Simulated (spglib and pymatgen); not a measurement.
Space group Cmcm (No. 63); a = 3.818 Å, b = 11.513 Å, c = 3.956 Å, α = β = γ = 90.00°

```tsv
atom	site	symmetry	x	y	z
Ce	4c	m2m	0.0000	0.1376	0.7500
Rh	4c	m2m	0.0000	0.5959	0.2500
```

Question: How many optical modes are there at Γ, of which symmetry, and which show in IR and Raman spectra?

Answer: Point group mmm, 4 atoms in the primitive cell, 12 modes. Γ = 2Ag + 2B1g + 2B3g + 2B1u + 2B2u + 2B3u. Acoustic: B1u + B2u + B3u. IR active: B1u + B2u + B3u. Raman active: 2Ag + 2B1g + 2B3g. Silent: none. (Labels as in phonopy's character tables, standard setting.)

Coordinates from mp-1018117 of the Materials Project (computed, not measured). Analysis: spglib and pymatgen, 0.01 Å.
